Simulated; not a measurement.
# Debugging a many-body input for LiCl (Fm-3m)

What is wrong with this input for LiCl (Fm-3m)?

Method: Bethe-Salpeter equation with static RPA screening on PBE, plane waves, PAW; PAW set soft_1.

## Step 1: The structure

The structure is cubic, space group Fm-3m (No. 225). The conventional cell has a = 5.143 Å, b = 5.143 Å, c = 5.143 Å, α = 90.00°, β = 90.00°, γ = 90.00°. Nearest to Li lie 6 Cl at 2.57 Å. Nearest to Cl lie 6 Li at 2.57 Å. Farther neighbours and most contacts between anions are not listed.

The cell and positions come from the Crystallography Open Database and are kept as given unless a step says otherwise. The default PAW set here is soft_1. Its files were made with PBE.

## Step 2: First try

Contents of input.yaml:

```yaml
crystal:
  lattice:
    - [0.0, 2.5715, 2.5715]
    - [2.5715, 0.0, 2.5715]
    - [2.5715, 2.5715, 0.0]
  atoms:
    - { symbol: Li, position: [0.0, 0.0, 0.0] }
    - { symbol: Cl, position: [0.5, 0.5, 0.5] }
kpoints:
  mp_grid: { grid: [4, 4, 4] }
hamiltonian:
  xc: pbe
  pseudopotentials: { kind: paw, paw: { folder: soft_1 } }
scf:
  occupations: { method: fixed }
gw:
  n_empty_bands: 35
  ecut_chi: 60
  qp_bands: [v2, c2]
  qp_kpoints: band_edges
  screening: { model: contour_deformation }
  bse: { transition_bands: [v3, v1] }
```

On the command line:

```
dft run input.yaml --threads 24 --pin off --max-ram 82944MiB --backend cuda --events-out ev --progress --plain --runs-dir out --devices 1 --max-vram 78GiB
```

Numbers of over 12 decimals in the logs are rounded to 6 here.

The program printed:

```text
Error: inconsistent input (gw.bse.transition_bands): [v3, v1] must straddle the occupied bands, of which v1 is the highest — the excitonic basis needs ≥ 1 valence and ≥ 1 conduction band; widen the window across the gap
```

The job ended after 0.04 s (24 threads of Arm Neoverse V2, shared host; peak memory 0.035 GiB).

Q: What is the fault?

The run ended with an error.

The program's message: “Error: inconsistent input (gw.bse.transition_bands): [v3, v1] must straddle the occupied bands, of which v1 is the highest — the excitonic basis needs ≥ 1 valence and ≥ 1 conduction band; widen the wi …”

The fault: exciton window without empty bands. An electron-hole pair needs filled and empty bands in the window.

## Step 3: A better input

Light makes an electron and a hole together. The Bethe-Salpeter equation adds their screened attraction and their exchange, in a window of bands around the gap. The screening is rebuilt for this mesh, statically, with 55 empty bands and 150 eV, which need not match the G0W0 run that gave the shift.

input.yaml, the sections that differ from step 2:

```yaml
kpoints:
  mp_grid: { grid: [6, 6, 6] }
gw:
  n_empty_bands: 55
  ecut_chi: 150
  qp_bands: [v1, c1]
  qp_kpoints: []
  bse:
    transition_bands: [v3, c4]
    qp_source: scissors
    spin: both
    broadening: 0.15
    e_max: 15
    de: 0.1
    n_excitons: 12
    scissors: 2.549
# crystal, hamiltonian, scf: as in step 2
```

The program printed:

```text
GPUs: using 1 of 1 available (devices: 1).
[...]
device memory: the entry about to start is reckoned to put 0.4 GiB on a device that reports 168.3 GiB free (of which the cap on the GPU budget leaves the run 78.0 GiB)
GPU FFT provider: cuFFT
GPU libraries: cuBLAS 13.8.1, cuFFT 12.4.0, cuSOLVER 12.3.2
GPU matrix products: emulated (plane waves: as basis.precision tells), large ones in fixed point in workspaces of 1.00 GiB
Crystal: 2 atoms, lattice volume = 34.009 Å³
Basis set: ecut = 420 eV, 645 PW (Γ)
Bands: 9, of which v1, the nominal top of the filled ones, is band 5 counted from 1 (4 counted from 0)
Symmetry: 48 space group operations
[...]
k-points: 16 of 216
[...]
GPU buffer pool allocated for 15625 grid points (all kernels)
GPU transforms: local potential and band sums: pruned to the plane-wave sphere, on 25×25×25
[...]
no quasiparticle row is asked (gw.qp_kpoints: []): no self-energy is formed
--- BSE, the full Hamiltonian: transition bands 3..9 (1-based), QP source scissors Δ = 2.5490 eV, η = 0.1500 eV ---
  direct gap over the transition bands E_g = 8.8360 eV
  independent-particle ε₂ (isotropic): the first peak in photon energy that reaches 0.5 of the largest value on the photon grid stands at 10.6000 eV
  singlet: D = 2637 transitions (at most N_k N_v N_c = 216·3·5), matrices of 2.33 MB by symmetry, their asymmetry as assembled 4.49e-13
    solver: dense (2637 poles)
    ε₂ (isotropic): the first peak in photon energy that reaches 0.5 of the largest value on the photon grid stands at 7.9000 eV
    lowest excitons Ω (binding E_g − Ω): Ω1 = 7.8827 eV (0.9533 eV) Ω2 = 7.8827 eV (0.9533 eV) Ω3 = 7.8827 eV (0.9533 eV)
  triplet (exchange-off; dark — its exciton energies are the physical product): D = 2637 transitions (at most N_k N_v N_c = 216·3·5), matrices of 2.33 MB by symmetry, their asymmetry as assembled 4.49e-13
    solver: dense (2637 poles)
[...]
[key lines of the parts left out:]
SCF converged after 6 iterations
Free energy (F): -1287.835037 eV
Fermi energy:    1.618253 eV
```

Run time: 1.9 s. Hardware: 1 × NVIDIA GB200 (shared by 2 runs) with 24 threads; peak memory 1.1 GiB; 6.5 s of CPU time.

In the SCF lines HF is the Harris–Foulkes energy and dr2 the Hartree energy of the density residual, in eV; the loop may stop once dr2 is under the threshold and the program's other checks hold. Hψ counts applications of the Hamiltonian.

This step gave:

* RPA ε∞ on this mesh (eigenvalues): 2.750, 2.750, 2.750
* lowest singlet exciton: 7.883 eV
* binding of the lowest state below the direct gap: 0.9533 eV
* first strong exciton (over a fiftieth of the strongest listed): 7.883 eV
* direct gap of the transition levels: 8.836 eV
* transitions in the window: 2637
* lowest triplet exciton: 7.748 eV
* triplet binding: 1.088 eV

The binding is 1.2 times the screened Coulomb term of one mesh cell (0.76 eV), so it is not shown settled.

The lowest singlet stands at 7.883 eV, 0.953 eV under the least direct gap on its mesh.

## Step 4: Summary of results

```json
{
  "first try": "refused after 0.04 s",
  "better run": "lowest singlet 7.88 eV (6×6×6 mesh, bands v3 to c4, scissors 2.549 eV, screening to 150 eV, broadening 0.15 eV)"
}
```

Without the fault the step runs. The lowest singlet lies at 7.883 eV, 0.953 eV below the direct gap of 8.836 eV and is bright.

[Paths, hosts, dates, memory and timing lines, banners, echoed tables and standing remarks are left out of the program output.]

[Logs are printed without paths, hosts, clocks, repeated set-up lines and the standing remarks that a program may print on its own settings, such as how far it seeks lower states.]

[Runs of the session that timed out or met a known fault of the program may be left out.]

[Cells called generated may have been cut or substituted from an entry of the Crystallography Open Database or the Materials Project.]

[Hosts, paths, dates, database ids (printed as entryN), source tags and the programs' standing remarks are cut or masked in the printed files.]
